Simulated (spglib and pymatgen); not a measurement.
Space group I4/mmm (No. 139); a = b = 3.526 Å, c = 11.254 Å, α = β = γ = 90.00°

| atom | site | symmetry | x | y | z |
|---|---|---|---|---|---|
| Na | 4e | 4mm | 0.0000 | 0.0000 | 0.3597 |
| H | 4e | 4mm | 0.0000 | 0.0000 | 0.1499 |
| Pd | 2a | 4/mmm | 0.0000 | 0.0000 | 0.0000 |

Task: Do the factor-group analysis of the Γ-point phonons.

Result: Point group 4/mmm, 5 atoms in the primitive cell, 15 modes. Γ = 2A1g + 2Eg + 3A2u + 3Eu. Acoustic: A2u + Eu. IR active: 2A2u + 2Eu. Raman active: 2A1g + 2Eg. Silent: none. (Labels as in phonopy's character tables, standard setting.)

Coordinates from mp-23954 of the Materials Project (computed, not measured). (spglib and pymatgen; tolerance 0.01 Å.)
